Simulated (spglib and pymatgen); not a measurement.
## Tb₄Zn₅Ge₆: one structure

Here is the system:

```cif
data_Ge12Tb8Zn10
_chemical_formula_sum 'Tb8 Zn10 Ge12'
_space_group_name_H-M_alt 'P 1'
_space_group_IT_number 1
_cell_length_a 9.50275
_cell_length_b 9.50275
_cell_length_c 15.84672
_cell_angle_alpha 90.000
_cell_angle_beta 90.000
_cell_angle_gamma 154.052
loop_
_space_group_symop_operation_xyz
  'x, y, z'
loop_
_atom_site_label
_atom_site_type_symbol
_atom_site_fract_x
_atom_site_fract_y
_atom_site_fract_z
_atom_site_occupancy
Tb1 Tb 0.32040 0.67960 0.50810 1
Tb2 Tb 0.67960 0.32040 0.00810 1
Tb3 Tb 0.53290 0.46710 0.82120 1
Tb4 Tb 0.46710 0.53290 0.32120 1
Tb5 Tb 0.67230 0.32770 0.36660 1
Tb6 Tb 0.32770 0.67230 0.86660 1
Tb7 Tb 0.46670 0.53330 0.05070 1
Tb8 Tb 0.53330 0.46670 0.55070 1
Zn1 Zn 0.07480 0.92520 0.10450 1
Zn2 Zn 0.92520 0.07480 0.60450 1
Zn3 Zn 0.79010 0.20990 0.67800 1
Zn4 Zn 0.20990 0.79010 0.17800 1
Zn5 Zn 0.35310 0.64690 0.18270 1
Zn6 Zn 0.64690 0.35310 0.68270 1
Zn7 Zn 0.06860 0.93140 0.26830 1
Zn8 Zn 0.93140 0.06860 0.76830 1
Zn9 Zn 0.84440 0.15560 0.32370 1
Zn10 Zn 0.15560 0.84440 0.82370 1
Ge1 Ge 0.06790 0.93210 0.95000 1
Ge2 Ge 0.93210 0.06790 0.45000 1
Ge3 Ge 0.72430 0.27570 0.82180 1
Ge4 Ge 0.27570 0.72430 0.32180 1
Ge5 Ge 0.06990 0.93010 0.42620 1
Ge6 Ge 0.93010 0.06990 0.92620 1
Ge7 Ge 0.61560 0.38440 0.18630 1
Ge8 Ge 0.38440 0.61560 0.68630 1
Ge9 Ge 0.05910 0.94090 0.68640 1
Ge10 Ge 0.94090 0.05910 0.18640 1
Ge11 Ge 0.71160 0.28840 0.54440 1
Ge12 Ge 0.28840 0.71160 0.04440 1
```

Find the space group, the conventional cell and the occupied Wyckoff positions.

Orthorhombic, point group mm2, Pearson symbol oS60; the primitive cell holds 30 atoms. Sites, in one of the equivalent choices of origin:

Space group Cmc2₁ (No. 36); a = 4.2670 Å, b = 18.5203 Å, c = 15.8467 Å, α = β = γ = 90.00°

```tsv
atom	site	symmetry	x	y	z
Tb	4a	m..	0.0000	0.6796	0.4919
Tb	4a	m..	0.0000	0.4671	0.1788
Tb	4a	m..	0.0000	0.6723	0.1334
Tb	4a	m..	0.0000	0.4667	0.4493
Zn	4a	m..	0.0000	0.0748	0.3955
Zn	4a	m..	0.0000	0.2099	0.3220
Zn	4a	m..	0.0000	0.3531	0.3173
Zn	4a	m..	0.0000	0.0686	0.2317
Zn	4a	m..	0.0000	0.1556	0.6763
Ge	4a	m..	0.0000	0.0679	0.5500
Ge	4a	m..	0.0000	0.2757	0.1782
Ge	4a	m..	0.0000	0.0699	0.0738
Ge	4a	m..	0.0000	0.6156	0.3137
Ge	4a	m..	0.0000	0.0591	0.8136
Ge	4a	m..	0.0000	0.2884	0.4556
```

Structure: Materials Project mp-567401, relaxed with DFT. Worked out with spglib and pymatgen to 0.01 Å.
